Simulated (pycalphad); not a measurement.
## Phase fractions of Ti-0.75Mn (at.%)

Source of the numbers: pycalphad with the COST 507 light-alloy database (1999); pressure 1 atm. The data set is of 1999 and partly superseded. Amounts are mole fractions of atoms. Diffusion is slow at the low end, where real alloys seldom reach equilibrium.

| T (°C) | liquid | bcc | hcp | ALPHA_TIMN |
|---|---|---|---|---|
| 1727 | 1.000 | - | - | - |
| 1652 | 0.306 | 0.694 | - | - |
| 1577 | - | 1.000 | - | - |
| 902 | - | 1.000 | - | - |
| 827 | - | 0.241 | 0.759 | - |
| 752 | - | 0.062 | 0.938 | - |
| 677 | - | … | … | - |
| 602 | - | 0.022 | 0.978 | - |
| 527 | - | - | 0.992 | 0.008 |
| 452 | - | - | 0.989 | 0.011 |
| 377 | - | - | 0.987 | 0.013 |
| 302 | - | - | 0.986 | 0.014 |
| 227 | - | - | 0.985 | 0.015 |

Problem. Some entries are withheld; supply them.

Solution. 
- 677, bcc: 0.030
- 677, hcp: 0.970

Database names, with the compositions (at.%) that they take in these runs: ALPHA_TIMN: Ti 50 Mn 50.
